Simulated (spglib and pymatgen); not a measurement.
Ti₃Pd: one structure

Space group Pm-3n (No. 223); a = b = c = 5.0578 Å, α = β = γ = 90.00°

```tsv
atom	site	symmetry	x	y	z
Ti	6c	-4m.2	0.0000	0.5000	0.2500
Pd	2a	m-3.	0.0000	0.0000	0.0000
```

Problem. List the spots of the zero-order Laue zone for the beam along [010].

Solution. one of each Friedel pair, out to 0.63 1/Å (kinematic intensities, thin crystal, no double diffraction; above 0.5 % of the strongest):

| hkl | g (1/Å) | d (Å) | I (%) |
|---|---|---|---|
| 101 | 0.280 | 3.576 | 2.0 |
| 1 0 -1 | 0.280 | 3.576 | 2.0 |
| 200 | 0.395 | 2.529 | 100 |
| 002 | 0.395 | 2.529 | 100 |
| 201 | 0.442 | 2.262 | 53 |
| 2 0 -1 | 0.442 | 2.262 | 53 |
| 102 | 0.442 | 2.262 | 53 |
| 1 0 -2 | 0.442 | 2.262 | 53 |
| 202 | 0.559 | 1.788 | 3.2 |
| 2 0 -2 | 0.559 | 1.788 | 3.2 |
| 301 | 0.625 | 1.599 | 2.8 |
| 3 0 -1 | 0.625 | 1.599 | 2.8 |
| 103 | 0.625 | 1.599 | 2.8 |
| 1 0 -3 | 0.625 | 1.599 | 2.8 |

Coordinates from mp-1079796 of the Materials Project (computed, not measured). (spglib and pymatgen; tolerance 0.01 Å.)
